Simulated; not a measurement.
**HgI$_{2}$ in P-3m1**

Space group P-3m1 (No. 164); a = 4.381 Å, b = 4.381 Å, c = 7.624 Å, α = 90.00°, β = 90.00°, γ = 120.00°

```json
[
 {"atom": "Hg", "site": "1a", "symmetry": "-3m.", "x": "0.0000", "y": "0.0000", "z": "0.0000"},
 {"atom": "I", "site": "2d", "symmetry": "3m.", "x": "0.3333", "y": "0.6667", "z": "0.2279"}
]
```

The cell is strained by +2 % along [010]; perpendicular directions and fractional coordinates are kept.

### Question
Give the symmetry of the changed crystal and its independent sites.

### Answer
Monoclinic, point group 2/m (order 4, from 12), Pearson symbol mS6. (No energy is implied.) Sites in one of the equivalent settings:

Space group C2/m (No. 12); a = 7.5873 Å, b = 4.4681 Å, c = 7.6242 Å, α = 90.00°, β = 90.00°, γ = 90.00°

| atom | site | symmetry | x | y | z |
|---|---|---|---|---|---|
| Hg | 2a | 2/m | 0.0000 | 0.0000 | 0.0000 |
| I | 4i | m | 0.1667 | 0.5000 | 0.2279 |

Cell and atoms are relaxed ones (PBE, not spin-polarised, no dispersion term). The cell is a decorated prototype, which may or may not be a known phase. Analysis: spglib and pymatgen, 0.01 Å.
